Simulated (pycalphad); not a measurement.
All values are pycalphad results on the COST 507 light-alloy database (1999) (1 atm), not direct measurements. The data set is of 1999 and partly superseded. Amounts are mole fractions of atoms. Kinetics are ignored, which matters at the lower temperatures.

Problem. Give the equilibrium state of Ta-5.594Ti (wt.%) at 377 °C.

Solution. 
```
T = 650.00 K, P = 101325 Pa, N = 1 mol of atoms
G = -30289 J/mol, H = 11321 J/mol, S = 64.02 J/(mol K)  (SER reference)
chemical potentials (J/mol): Ta -31657, Ti -24183
phase             fraction      x(Ta)      x(Ti)
BCC_A2              0.9539     0.8557     0.1443
HCP_A3              0.0461     0.0155     0.9845
```

Problem. Give the equilibrium state of Ta-5.594Ti (wt.%) at 2577 °C.

Solution. 
```
T = 2850.00 K, P = 101325 Pa, N = 1 mol of atoms
G = -231485 J/mol, H = 89163 J/mol, S = 112.51 J/(mol K)  (SER reference)
chemical potentials (J/mol): Ta -227887, Ti -247548
phase             fraction      x(Ta)      x(Ti)
BCC_A2              0.7349     0.8506     0.1494
LIQUID              0.2651     0.7238     0.2762
```

BCC_A2 is bcc; HCP_A3 is hcp.
